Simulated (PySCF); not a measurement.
Gas-phase reaction: 2 GeH3F + GeH2F2 + 4 C → Ge3H8 + 4 CF

Computed with PySCF and rigid-rotor harmonic-oscillator thermochemistry at 1 bar. † marks an energy on the PBE0/def2-TZVP geometry and frequencies; other levels use their own. MP2 freezes the core. Open shells (unrestricted): C (multiplicity 3, electronic degeneracy 9), CF (multiplicity 2, electronic degeneracy 4); the rest are closed-shell singlets. Spin-orbit splitting is ignored; it lowers the true energy and changes the entropy of C, CF. B3LYP is the form with VWN-RPA correlation. Ge: all electrons, no relativistic terms. GeH2F2: computed as isolated molecules; such fragments, hydroxides, amides, oligomers or adducts are transient or little studied in the gas. MP2 isn't extrapolated to the basis-set limit; its ΔH°(298 K) is -610.0 kJ in def2-SVP and -603.4 kJ in def2-TZVPP. The harmonic model lacks anharmonicity and excited electronic states, which grow with temperature; levels with a mode under 35 cm⁻¹ are left out. Internal rotation in Ge3H8 is treated as a harmonic vibration of one conformer, which makes the entropy rough.

```json
[
 {"level": "B3LYP/def2-TZVP†", "ΔE electronic, kJ": "-697", "ΔH°(298 K), kJ": "-691", "ΔS°(298 K), J/K": "-175", "ΔG°(600 K), kJ": "-585"},
 {"level": "BLYP/def2-TZVP†", "ΔE electronic, kJ": "-742", "ΔH°(298 K), kJ": "-735", "ΔS°(298 K), J/K": "-175", "ΔG°(600 K), kJ": "-629"},
 {"level": "HF/def2-TZVP†", "ΔE electronic, kJ": "-247", "ΔH°(298 K), kJ": "-240", "ΔS°(298 K), J/K": "-175", "ΔG°(600 K), kJ": "-135"},
 {"level": "MP2/def2-TZVPP†", "ΔE electronic, kJ": "-610", "ΔH°(298 K), kJ": "-603", "ΔS°(298 K), J/K": "-175", "ΔG°(600 K), kJ": "-498"},
 {"level": "PBE0/def2-TZVP", "ΔE electronic, kJ": "-752", "ΔH°(298 K), kJ": "-745", "ΔS°(298 K), J/K": "-175", "ΔG°(600 K), kJ": "-639"},
 {"level": "ωB97X-V/def2-TZVP†", "ΔE electronic, kJ": "-706", "ΔH°(298 K), kJ": "-699", "ΔS°(298 K), J/K": "-175", "ΔG°(600 K), kJ": "-593"}
]
```
ΔH° is lowest at PBE0/def2-TZVP and highest at HF/def2-TZVP†. No reference value is set beside these.
